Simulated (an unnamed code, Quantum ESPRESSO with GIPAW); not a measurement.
# Solid-state NMR of Mg3H4O5 by GIPAW

What would the 1H NMR spectrum of Mg3H4O5 look like, and which site gives which line?

Main program and level: Quantum ESPRESSO with GIPAW 8.0dev (patched build); DFT, PBEsol, plane-wave PAW (pslibrary 1.0.0 recipes), scalar-relativistic, GIPAW; a patched development version of the program.

This is a report of a sequence of runs, with most program output left out.

## Step 1: Starting point

Symmetry: P-3m1, No. 164, trigonal system. Conventional cell: a = 3.112 Å, b = 3.112 Å, c = 12.768 Å, α = 90.00°, β = 90.00°, γ = 120.00°. Nearest to Mg lie 6 O at 2.08 to 2.17 Å. Mg has 6 O at 2.08 Å nearest. O has 6 Mg at 2.17 Å nearest. Nearest to O lie 1 H at 0.97 Å and 3 Mg at 2.08 Å. O has 1 H at 0.97 Å and 3 Mg at 2.08 Å nearest. Nearest to H lie 1 O at 0.97 Å. Farther neighbours and most contacts between anions are not listed.

The cell is an entry of the Crystallography Open Database; it need not be the form that is stable at ambient conditions.

This structure had its atoms relaxed beforehand (DFT, PBEsol-D3(BJ), plane-wave PAW, default files (PAW set soft_2), scalar-relativistic, the unnamed code), starting from the database entry, since shieldings follow bond lengths closely.

## Step 2: The SCF step

GIPAW is a response on top of the ground state, so the wavefunctions come first. Their errors pass straight into the induced current, hence the tight threshold. No empty states are asked for: the response is solved without them. The mesh has a spacing of 0.34 Å⁻¹ at most. The PAW files were made with ld1.x from the pslibrary 1.0.0 recipes, with GIPAW reconstruction switched on.

The input, scf.in:

```
&control
  calculation = 'scf'
  prefix = 'x'
  outdir = './tmp/'
  pseudo_dir = './'
/
&system
  ibrav = 0
  nat = 12
  ntyp = 3
  ecutwfc = 65
  ecutrho = 390
  nbnd = 32
/
&electrons
  conv_thr = 1.0d-10
  mixing_beta = 0.7
  electron_maxstep = 100
/
ATOMIC_SPECIES
  Mg 24.305 Mg.pbesol-spnl-kjpaw_psl.1.0.0-gipaw.UPF
  O 15.999 O.pbesol-n-kjpaw_psl.1.0.0-gipaw.UPF
  H 1.008 H.pbesol-kjpaw_psl.1.0.0-gipaw.UPF
CELL_PARAMETERS angstrom
  3.11200000 0.00000000 0.00000000
  -1.55600000 2.69507106 0.00000000
  0.00000000 0.00000000 12.76800000
ATOMIC_POSITIONS crystal
  Mg 0.33333333 0.66666667 0.09557479
  Mg 0.66666667 0.33333333 0.90442521
  Mg 0.00000000 0.00000000 0.50000000
  O -0.00000000 -0.00000000 -0.00000000
  O 0.66666667 0.33333333 0.17712081
  O 0.33333333 0.66666667 0.82287919
  O 0.66666667 0.33333333 0.58220878
  O 0.33333333 0.66666667 0.41779122
  H 0.66666667 0.33333333 0.25309490
  H 0.33333333 0.66666667 0.74690510
  H 0.66666667 0.33333333 0.65810740
  H 0.33333333 0.66666667 0.34189260
K_POINTS automatic
  7 7 2 0 0 0
```

Launch:

```bash
> mpirun -np 4 pw.x -nk 4 -in scf.in > scf.out
```

Hardware: 4 MPI ranks of Arm Neoverse V1, shared host.

It converged in 41 cycles to an estimated accuracy of 4e-12 Ry, on 16 irreducible k-points.

## Step 3: Shieldings

The job finds the current that a weak uniform field induces (applied as a long wave, q_gipaw) and the field that this current makes at each nucleus. On atoms with p or d valence electrons much of the paramagnetic part arises close to the nucleus, where the PAW partial waves rebuild the true states. pawproj makes the reconstruction use the PAW data sets' own projectors.

The input, nmr.in:

```
&inputgipaw
  job = 'nmr'
  prefix = 'x'
  tmp_dir = './tmp/'
  restart_mode = 'from_scratch'
  verbosity = 'low'
  q_gipaw = 0.01
  spline_ps = .true.
  conv_threshold = 1.0d-12
  use_nmr_macroscopic_shape = .false.
  pawproj(1) = .true.
  pawproj(2) = .true.
  pawproj(3) = .true.
/
```

Launch:

```bash
> mpirun -np 4 gipaw.x -in nmr.in > nmr.out
```

The f-sum rule is met to 0.0060 of 51.7 (0.01 %). Converged shieldings require that this miss be small, but a small miss does not prove them. gipaw.x warns that with these symmetry operations the susceptibility and the shape term are unreliable; the other terms are not touched.

From the symmetric part of each tensor, with principal values σ11 ≤ σ22 ≤ σ33: σ_iso is their mean, the span is σ33 − σ11 and the skew 3(σ_iso − σ22)/span. (gipaw.x prints an anisotropy in another convention.)

```tsv
site	atom no.	atoms in cell	σ_iso (ppm)	span (ppm)	skew
Mg(1)	1	2	535.8	7.7	-1.00
Mg(2)	3	1	537.7	14.5	-1.00
O(1)	4	1	187.6	17.7	-1.00
O(2)	5	2	235.6	24.3	1.00
O(3)	7	2	238.1	25.4	1.00
H(1)	9	2	21.74	18.43	1.00
H(2)	11	2	22.06	18.31	1.00
```

The macroscopic shape term is switched off. For a spherical sample the valence susceptibility of this run would add about 8 ppm to every site, a rough estimate, since the susceptibility converges slowly and lacks part of the PAW terms, above all in hexagonal and trigonal cells. Differences within the crystal don't depend on it, but shieldings of different compounds can't be compared to better than a few ppm without it.

An axis of order three or more runs through Mg(1), Mg(2), O(1), O(2), O(3) and H(1), so two principal values coincide and the skew is ±1. In this run the largest span is that of O(3) (site symmetry 3m), with principal values 229.6, 229.6 and 255.0 ppm. On O(2) the most shielded direction lies along its short bond to H: a field along the bond can't mix the bonding orbital with those across it, so the paramagnetic term is smallest there. On O(3) the most shielded direction lies along its short bond to H: a field along the bond can't mix the bonding orbital with those across it, so the paramagnetic term is smallest there.

## Step 4: Field gradients

2H, 17O and 25Mg have a quadrupole moment, which couples to the field gradient and broadens the lines. The gradient is a property of the ground-state density and needs no response; it is taken from a second code that counts the whole PAW charge. C_Q = eQV_zz/h, with Q = 0.00285783 barn for 2H, -0.02558 barn for 17O, 0.1994 barn for 25Mg.

This step: DFT, PBEsol, plane-wave PAW, default files (PAW set soft_2), scalar-relativistic, field gradients (unnamed code), on the same atoms.

The input, input.yaml:

```yaml
crystal:
  lattice:
    - [3.112, 0.0, 0.0]
    - [-1.556, 2.6950710566, 0.0]
    - [0.0, 0.0, 12.768]
  atoms:
    - { symbol: Mg, position: [0.3333333333, 0.6666666667, 0.095574794] }
    - { symbol: Mg, position: [0.6666666667, 0.3333333333, 0.904425206] }
    - { symbol: Mg, position: [0.0, 0.0, 0.5] }
    - { symbol: O, position: [0.0, 0.0, 0.0] }
    - { symbol: O, position: [0.6666666667, 0.3333333333, 0.1771208062] }
    - { symbol: O, position: [0.3333333333, 0.6666666667, 0.8228791938] }
    - { symbol: O, position: [0.6666666667, 0.3333333333, 0.58220878] }
    - { symbol: O, position: [0.3333333333, 0.6666666667, 0.41779122] }
    - { symbol: H, position: [0.6666666667, 0.3333333333, 0.253094901] }
    - { symbol: H, position: [0.3333333333, 0.6666666667, 0.746905099] }
    - { symbol: H, position: [0.6666666667, 0.3333333333, 0.6581073971] }
    - { symbol: H, position: [0.3333333333, 0.6666666667, 0.3418926029] }
kpoints:
  mp_grid: { grid: [7, 7, 2] }
scf:
  occupations: { method: fixed }
hamiltonian:
  xc: pbesol
output:
  forces: false
  stress: false
  efg:
    quadrupole_moments_barn: { Mg: 0.1994, O: -0.02558, H: 0.00285783 }
  write_density: true
  write_potential: true
  elf: true
  volumetric_format: npy
```

Launch:

```bash
> dft run input.yaml --threads 4 --pin off --max-ram 8192MiB --backend cpu --events-out ev --progress --plain --runs-dir out
```

Elapsed: 1.5 s, on 4 threads; peak memory 0.43 GiB; 5 s of CPU time.

The same from gipaw.x, job efg, which warns that it leaves out the neighbours' augmentation charge. V_zz in 10²¹ V/m²:

```tsv
site	unnamed code	gipaw.x	η_Q, first	η_Q, second
Mg(1)	0.342	-0.469	0.00	0.00
Mg(2)	0.370	-0.398	0.00	0.00
O(1)	-1.773	-2.797	0.00	0.00
O(2)	13.638	13.171	0.00	0.00
O(3)	13.517	13.052	0.00	0.00
H(1)	4.419	6.427	0.00	0.00
H(2)	4.462	6.527	0.00	0.00
```

Among gradients over 0.05 the ratio is farthest from one on Mg(1), even in sign; the first column is used below.

Among nuclei of half-integer spin the second-order effect is largest for 17O on O(2) (spin 5/2, C_Q -8.44 MHz): at 9.4 T it moves the centre of gravity of the MAS line by -145 ppm from δ_iso, and by a quarter of that at twice the field, by δ_Q = −(3/40)(C_Q/ν0)²(1 + η²/3)[I(I+1) − 3/4]/[I²(2I−1)²] × 10⁶ ppm with ν0 = 54.3 MHz.

## Step 5: Sites, surroundings and shifts

A shielding is counted from the bare nucleus and a shift from a reference compound, with the opposite sign. A fitted line does better than one reference, as its slope takes up part of the functional's error. For ¹H and ⁷Li, with little paramagnetic shielding, slope and scatter come mostly from geometry, vibration and the shape term.

Reference lines, from the same functional and files: 1H: δ = (29.71 − σ) / 1.204, zero at TMS, fitted to 11 measured values, from Ca(BH4)2, Ca(OH)2, CsH2PO4, LiBH4, LiH, MgH2, NaH, NaOH and NH4H2PO4, with a scatter of 0.61 ppm r.m.s., with σ taken with the shape term of a sphere (8.1 ppm here). Kinds of site that fitted badly were split off after the misses were seen, so the scatter is that of the points kept.

Covalently bonded atoms count as neighbours within 1.18 times the sum of their radii. Otherwise a cation's neighbours lie within 1.2 times its shortest bond (1.3 for large cations, each anion's radius taken off where they differ), and an anion's are the cations that count it.

```tsv
site	atom no.	atoms in cell	surroundings	bonds (Å)	δ_iso (ppm)	C_Q (MHz)	η_Q
Mg(1)	1	2	MgO6	2.08 to 2.17	-	1.65	0.00
Mg(2)	3	1	MgO6	2.081	-	1.78	0.00
O(1)	4	1	bound to Mg6	2.172	-	1.10	0.00
O(2)	5	2	hydroxyl; 4 neighbours	0.97 to 2.08	-	-8.44	0.00
O(3)	7	2	hydroxyl; 4 neighbours	0.97 to 2.08	-	-8.36	0.00
H(1)	9	2	bound to O	0.970	-0.07	0.305	0.00
H(2)	11	2	bound to O	0.969	-0.33	0.308	0.00
```

The 2 Mg sites spread over 1.9 ppm in shielding, from Mg(1) (least shielded) to Mg(2). By surroundings the O shieldings are 6-coordinate: 187.6; hydroxyl: 235.6 to 238.1 ppm. The 2 H sites spread over 0.31 ppm in shielding, from H(1) (least shielded) to H(2).

Simulated spectrum, 1H MAS at 62.5 kHz, 9.4 T (400.2 MHz), lines broadened by 0.5 ppm; rigid lattice, with dipolar and J couplings left out: a single narrow line at -0.20 ppm.

At this broadening the 2 sites give 1 resolved isotropic line.

Simulated spectrum: 17O fast MAS, 20 T (115.5 MHz), central transition to second order, lines broadened by 1.8 ppm; the axis counts ppm from the isotropic position of O(3), as −Δσ; rigid lattice, with dipolar and J couplings and satellite transitions left out.

offset (ppm), intensity and a bar:
```
     62.8       0.00 
     58.1       0.00 
     53.3       0.02 #
     50.0       1.00 ##############################
     48.5       0.25 #######
     44.1       0.01 
     39.3       0.00 
     34.5       0.00 
     30.1       0.00 
     25.4       0.00 
     20.6       0.00 
     16.2       0.00 
     11.4       0.00 
      6.6       0.00 
      1.8       0.00 
     -2.6       0.00 
     -7.3       0.03 #
    -11.8       0.42 #############
    -12.1       0.40 ############
    -16.5       0.21 ######
    -21.3       0.17 #####
    -26.1       0.15 #####
    -30.5       0.15 ####
    -35.3       0.15 ####
    -40.0       0.17 #####
    -44.8       0.23 #######
    -47.4       0.34 ##########
    -49.2       0.19 ######
    -54.0       0.03 #
    -58.8       0.02 #
    -63.2       0.02 #
    -68.0       0.02 #
    -72.8       0.02 #
    -77.2       0.02 
    -81.9       0.00 
    -86.7       0.00 
    -91.1       0.00
```

Most prominent maxima (ppm: height): 50.0: 1.00, -11.8: 0.42, -47.4: 0.34.

## Step 6: What the settings change

Each row names what was changed: the structure as given shows what the relaxation did; another mesh tests the sampling of the zone; another functional shows how far the paramagnetic term hangs on the exchange-correlation form.

Changes of σ_iso (ppm) against the run above (PBEsol, cutoffs 65 and 390 Ry, mesh 7×7×2).

```tsv
run	f-sum miss	Mg(1)	Mg(2)	O(1)	O(2)	O(3)	H(1)	H(2)
structure as given	0.0067	+3.3	+4.1	+2.0	-13.2	-11.7	-1.21	-1.15
mesh 8×8×2, response threshold 1.0d-10	0.0023	+0.0	+0.0	+1.3	+0.5	+0.5	+0.01	+0.01
LDA	0.0064	-8.0	-8.3	-9.6	-7.6	-7.9	-0.42	-0.42
```

The largest move is -13.2 ppm, on O(2), from structure as given.

## Step 7: A run with a fault

One more run, with a slip of the kind that is easily made.

scf.in, as its differences from that of step 2:

```diff
@@ -10,4 +10,4 @@
   ntyp = 3
-  ecutwfc = 65
-  ecutrho = 390
+  ecutwfc = 35
+  ecutrho = 140
   nbnd = 32
```

Launch:

```bash
> mpirun -np 4 pw.x -nk 4 -in scf.in > scf.out
```

This SCF reached its threshold; then the response:

nmr.in, as its differences from that of step 3:

```diff
@@ -8,3 +8,3 @@
   spline_ps = .true.
-  conv_threshold = 1.0d-12
+  conv_threshold = 1.0d-14
   use_nmr_macroscopic_shape = .false.
```

Launch:

```bash
> mpirun -np 4 gipaw.x -in nmr.in > nmr.out
```

The program stopped with an error: Error in routine cdiaghg: problems computing cholesky. The input was spoilt by a lowered wave cutoff with a density cutoff of only 4 times it, but this error also stops sound runs of this build at a tight response threshold, so the fault is not shown to be its cause.

## Step 8: Summary of results

| Property | Result |
| --- | --- |
| 1H shift | -0.07, -0.33 ppm |
| 2H size of C_Q | 0.305, 0.308 MHz |
| 17O shielding without shape term | 187.6, 235.6, 238.1 ppm |
| 17O size of C_Q | 1.10, 8.44, 8.36 MHz |
| 25Mg shielding without shape term | 535.8, 537.7 ppm |
| 25Mg size of C_Q | 1.65, 1.78 MHz |

In words: 1H has 2 sites, in the ratio 1:1: H(1) (bound to O) at a shift of -0.07 and H(2) (bound to O) at a shift of -0.33 ppm. The closest two lie 0.26 ppm apart, less than the scatter of the reference line; errors within one crystal cancel in part, but their order is not certain. Going to mesh 8×8×2 changes no isotropic shielding by more than 1.4 ppm, a first measure of the error left in that respect. A higher cutoff was not carried through on these files. The largest change with the functional is 9.6 ppm in absolute shielding; part of that drops out once each functional has its own reference line. Hydrogen's values are less sure: spans of ¹H carry errors of some ppm on PAW files, the bulk susceptibility matters on its narrow scale, and it is treated as a fixed classical nucleus at 0 K. In PBE checks against another PAW code, field gradients made this way came out 2 to 6 % larger on O (three silicas and corundum) and 10 % smaller on Al (corundum alone). This build of gipaw.x prints that it is not audited and that its numbers are no references by themselves. It also reports spline_ps as false although the input sets it; why was not traced. The sphere term behind these shifts is unreliable in hexagonal and trigonal cells, by up to a few ppm. pw.x warned of eigenvalues not converged in some cycles of 3 ground-state runs, which then met the threshold. 4 further runs of this session failed or came with warnings and are not shown (4 stopped by an error).

[Logs are printed without paths, hosts, clocks, repeated set-up lines and the standing remarks that a program may print on its own settings, such as how far it seeks lower states.]

[Hosts, paths, dates, database ids (printed as entryN), source tags and the programs' standing remarks are cut or masked in the printed files.]

[Where no reference line passes its bar on scatter, no shift is given, so a measured shift of this compound may stand uncompared.]
